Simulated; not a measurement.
Time series of an NVE run of Ge, cell Ge64, first heated far above this temperature, then brought to it [in the run: it was liquid; density 4.96 g/cm³]. Method: PBE (plane waves, PAW). Free energies are counted from the first row's. On the run's last frame a denser k-mesh moved the forces by 0.086 eV/Å rms, the static pressure by -0.01 GPa and the free energy by 0 meV/atom, which is about how far such values are converged.

| t (fs) | F − F0 (eV) | E_kin (eV) | P (GPa) |
|---|---|---|---|
| 0.0 | 0.000 | 14.239 | 0.43 |
| 108.0 | 0.871 | 13.371 | -0.03 |
| 216.0 | 0.051 | 14.188 | 0.41 |
| 324.0 | -0.872 | 15.107 | -0.22 |
| 432.0 | 0.118 | 14.119 | -0.10 |
| 540.0 | 0.526 | 13.715 | 0.08 |
| 648.0 | 0.308 | 13.928 | 1.52 |
| 756.0 | 1.258 | 12.983 | 0.72 |
| 864.0 | 0.542 | 13.697 | 0.45 |
| 972.0 | 0.221 | 14.019 | 0.78 |
| 1080.0 | -0.108 | 14.347 | 0.27 |
| 1188.0 | 1.292 | 12.947 | 0.64 |
| 1296.0 | 0.748 | 13.488 | 0.76 |
| 1404.0 | 0.043 | 14.192 | -0.08 |
| 1512.0 | 1.411 | 12.829 | 0.38 |
| 1620.0 | -0.305 | 14.544 | 0.21 |
| 1728.0 | 2.447 | 11.789 | 2.06 |
| 1836.0 | -0.323 | 14.558 | 0.93 |
| 1944.0 | 0.535 | 13.702 | 0.38 |
| 2052.0 | 0.867 | 13.375 | 0.92 |
| 2160.0 | -0.326 | 14.564 | 0.34 |
| 2268.0 | 0.471 | 13.768 | 0.03 |
| 2376.0 | -0.170 | 14.409 | -0.10 |
| 2484.0 | 0.817 | 13.422 | 0.55 |
| 2592.0 | 0.450 | 13.787 | 0.66 |
| 2700.0 | 0.244 | 13.996 | 0.23 |
| 2808.0 | 0.689 | 13.549 | 0.19 |
| 2916.0 | 1.149 | 13.091 | -0.36 |
| 3024.0 | 1.205 | 13.035 | -0.65 |
| 3132.0 | 1.957 | 12.282 | 0.72 |
| 3240.0 | 1.452 | 12.785 | -0.28 |
| 3348.0 | 0.428 | 13.810 | -0.55 |
| 3456.0 | -0.954 | 15.192 | -0.03 |
| 3564.0 | -1.931 | 16.168 | -1.08 |
| 3672.0 | 0.903 | 13.336 | 0.04 |
| 3780.0 | -0.842 | 15.077 | -0.10 |
| 3888.0 | -0.656 | 14.892 | -0.58 |
| 3996.0 | 2.115 | 12.125 | 0.28 |
| 4104.0 | 0.722 | 13.517 | 0.16 |
| 4212.0 | 0.440 | 13.797 | 0.06 |
| 4320.0 | 2.287 | 11.950 | 1.17 |
| 4428.0 | 0.645 | 13.596 | -0.07 |
| 4536.0 | 1.106 | 13.128 | 0.51 |
| 4644.0 | -0.117 | 14.352 | 0.03 |
| 4752.0 | -0.532 | 14.767 | -0.75 |
| 4860.0 | 0.360 | 13.874 | -0.10 |
| 4968.0 | -0.494 | 14.730 | 0.76 |
| 5076.0 | 1.250 | 12.991 | 1.42 |
| 5184.0 | 1.519 | 12.721 | 0.79 |
| 5292.0 | -0.725 | 14.959 | -0.48 |
| 5400.0 | 0.349 | 13.890 | 0.87 |
| 5508.0 | -0.380 | 14.621 | -0.40 |
| 5616.0 | -0.626 | 14.862 | 0.15 |
| 5724.0 | 1.817 | 12.423 | 1.47 |
| 5832.0 | -0.174 | 14.410 | 0.48 |
| 5940.0 | -0.813 | 15.049 | -0.91 |
| 6048.0 | -0.273 | 14.511 | 0.24 |
| 6156.0 | -0.025 | 14.260 | 0.68 |
| 6264.0 | 0.101 | 14.137 | 0.44 |
| 6372.0 | 0.106 | 14.129 | -0.49 |
| 6480.0 | 1.638 | 12.600 | -0.03 |
| 6588.0 | 1.045 | 13.194 | 0.81 |
| 6696.0 | -0.201 | 14.439 | 0.05 |
| 6804.0 | -0.550 | 14.787 | -1.07 |
| 6912.0 | 0.502 | 13.736 | -0.15 |
| 7020.0 | 0.532 | 13.706 | 0.32 |
| 7128.0 | -1.141 | 15.377 | -0.06 |
| 7236.0 | 0.539 | 13.698 | -0.19 |

Estimate the mean temperature and pressure of the run and judge its energy conservation.

With 3N − 3 = 189 degrees of freedom, T = 2⟨E_kin⟩/((3N − 3)k_B) = 1702 ± 5 K over all steps; mean pressure 0.23 ± 0.11 GPa; F + E_kin drifts by 0.00 meV/atom per ps, negligible against the kinetic energy of 220 meV/atom.
